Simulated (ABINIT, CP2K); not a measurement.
A CP2K input for a self-consistent single point of KPH₂SO₃ (P1, 8 atoms in the cell) (DFT PBEsol, GPW, DZVP-MOLOPT-SR-GTH basis, GTH-PBE potentials (GTH_POTENTIALS)):

```
&GLOBAL
  PROJECT run
  RUN_TYPE ENERGY_FORCE
  PRINT_LEVEL MEDIUM
&END GLOBAL
&FORCE_EVAL
  METHOD Quickstep
  STRESS_TENSOR ANALYTICAL
  &DFT
    BASIS_SET_FILE_NAME BASIS_MOLOPT
    POTENTIAL_FILE_NAME GTH_POTENTIALS
    &QS
      METHOD GPW
      EPS_DEFAULT 1E-10
    &END QS
    &MGRID
      CUTOFF 500
      REL_CUTOFF 40
      NGRIDS 5
    &END MGRID
    &SCF
      SCF_GUESS ATOMIC
      EPS_SCF 1E-6
      MAX_SCF 100
      ADDED_MOS 8
      &DIAGONALIZATION
        ALGORITHM STANDARD
      &END DIAGONALIZATION
      &MIXING
        METHOD BROYDEN_MIXING
        ALPHA 0.4
        NBUFFER 12
        BETA 1
      &END MIXING
      &SMEAR ON
        METHOD FERMI_DIRAC
        ELECTRONIC_TEMPERATURE [K] 232.09
      &END SMEAR
    &END SCF
    &KPOINTS
      SCHEME MONKHORST-PACK 4 4 3
      GAMMA_CENTERED T
    &END KPOINTS
    &XC
      &XC_FUNCTIONAL
        &PBE
          PARAMETRIZATION PBESOL
        &END PBE
      &END XC_FUNCTIONAL
    &END XC
    &PRINT
      &MO
        EIGENVALUES T
        OCCUPATION_NUMBERS T
        NDIGITS 8
        FILENAME mo
        &EACH
          QS_SCF 0
        &END EACH
        ADD_LAST NUMERIC
      &END MO
      &MULLIKEN ON
      &END MULLIKEN
    &END PRINT
  &END DFT
  &SUBSYS
    &CELL
      A 4.58214700 0.00000000 0.00000000
      B 0.14797800 4.57975700 0.00000000
      C -1.35870700 -1.31551500 5.71202800
      PERIODIC XYZ
    &END CELL
    &COORD
      K        3.14757538     3.06664110     3.46813777
      H        0.84543770     3.52258035     1.04919673
      H        3.56884177     0.76898432     1.09459021
      P        1.51335992     1.47155969     0.60906783
      S        0.70374518     0.70527243     4.57985835
      O        0.33396545     0.29190303     0.58581417
      O        0.97829189     2.58517746     1.58572752
      O        2.64505200     0.88747247     1.54751976
    &END COORD
    &KIND K
      BASIS_SET DZVP-MOLOPT-SR-GTH
      POTENTIAL GTH-PBE-q9
    &END KIND
    &KIND H
      BASIS_SET DZVP-MOLOPT-SR-GTH
      POTENTIAL GTH-PBE-q1
    &END KIND
    &KIND P
      BASIS_SET DZVP-MOLOPT-SR-GTH
      POTENTIAL GTH-PBE-q5
    &END KIND
    &KIND S
      BASIS_SET DZVP-MOLOPT-SR-GTH
      POTENTIAL GTH-PBE-q6
    &END KIND
    &KIND O
      BASIS_SET DZVP-MOLOPT-SR-GTH
      POTENTIAL GTH-PBE-q6
    &END KIND
  &END SUBSYS
  &PRINT
    &FORCES ON
    &END FORCES
    &STRESS_TENSOR ON
    &END STRESS_TENSOR
  &END PRINT
&END FORCE_EVAL
```

Question: Give the ABINIT input for the same structure, mesh, smearing and functional.

Answer: One input that does it (others would too):

```
# KPH2SO3, JTH v2.0 PBE PAW
pp_dirpath "./"
pseudos "K.GGA_PBE-JTH.xml, H.GGA_PBE-JTH.xml, P.GGA_PBE-JTH.xml, S.GGA_PBE-JTH.xml, O.GGA_PBE-JTH.xml"
acell 8.6590037452 8.6590037452 11.3704253701
rprim
         0.7184338861   -0.6955952496    0.0000000000
         0.7184338861    0.6955952496    0.0000000000
        -0.3143121879    0.0000000000    0.9493196767
natom 8
ntypat 5
znucl 19 1 15 16 8
typat 1 2 2 3 4 5 5 5
xcart
         4.3944664616    0.0137405365    3.4681377686
         3.0576816532    1.9426587907    1.0491967271
         3.0988790788   -1.9300051303    1.0945902136
         2.1108592386    0.0045323690    0.6090678336
         0.9961789121    0.0171700928    4.5798583542
         0.4429785320   -0.0225917242    0.5858141676
         2.5010755772    1.1767840426    1.5857275171
         2.5176169694   -1.2022953518    1.5475197618
      Angstrom
ecut 30
pawecutdg 60
pawovlp -1
pawxcdev 0
ixc -116133
occopt 3
tsmear 0.00073499
nband 27
kptopt 1
ngkpt 4 4 3
nshiftk 1
shiftk 0 0 0
nstep 50
tolvrs 1.0e-11
prtwf 0
prtden 0
prtvol 1
enunit 1
```

Basis settings and potentials, where a program has them, do not carry over. This input uses DFT, PBEsol, plane waves, PAW (JTH v2.0 PBE PAW, files made for PBE).

The starting cell comes from a database of computed structures (which also holds hypothetical and non-ambient phases and stackings), without a prior relaxation at this level. Its atoms were displaced at random from the sites of space group no. 8.
